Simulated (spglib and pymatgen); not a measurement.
```cif
data_Ce2Cu4Ge2Si2
_chemical_formula_sum 'Ce2 Si2 Cu4 Ge2'
_space_group_name_H-M_alt 'I4mm'
_space_group_IT_number 107
_space_group_name_Hall 'I 4 -2'
_cell_length_a 4.12843
_cell_length_b 4.12843
_cell_length_c 9.98543
_cell_angle_alpha 90.000
_cell_angle_beta 90.000
_cell_angle_gamma 90.000
loop_
_atom_site_label
_atom_site_type_symbol
_atom_site_symmetry_multiplicity
_atom_site_Wyckoff_symbol
_atom_site_fract_x
_atom_site_fract_y
_atom_site_fract_z
_atom_site_occupancy
Ce1 Ce 2 a 0.00000 0.00000 0.00186 1
Si1 Si 2 a 0.00000 0.00000 0.62486 1
Cu1 Cu 4 b 0.00000 0.50000 0.24569 1
Ge1 Ge 2 a 0.00000 0.00000 0.38191 1
```

Task: Compute the powder pattern for Cu Kα radiation (λ = 1.54184 Å).

Result: Simulated powder pattern, Cu Kα, λ = 1.54184 Å (kinematic, ideal powder, no thermal factors, no anomalous dispersion; the 30 strongest lines at most, above 1 %, up to 2θ = 90°):

```tsv
2θ (°)	I/Imax (%)	hkl
17.77	2.0	(002)
23.32	16	(101)
30.62	9.4	(110)
34.62	57	(103)
35.63	100	(112)
35.98	8.9	(004)
43.86	48	(200)
47.95	5.5	(114)
50.25	4.3	(211)
50.78	21	(105)
57.04	26	(213)
57.97	8.4	(204)
63.76	15	(220)
64.45	13	(116)
69.31	17	(215)
69.75	1.3	(107)
72.39	1.8	(310)
74.63	5.9	(303)
75.23	21	(312)
75.44	3.7	(224)
76.29	4.3	(008)
83.58	1.7	(314)
84.40	1.7	(118)
85.33	1.0	(321)
85.74	4.8	(305)
86.15	1.6	(217)
```

Coordinates from mp-1226656 of the Materials Project (computed, not measured). By spglib and pymatgen, symprec 0.01 Å.
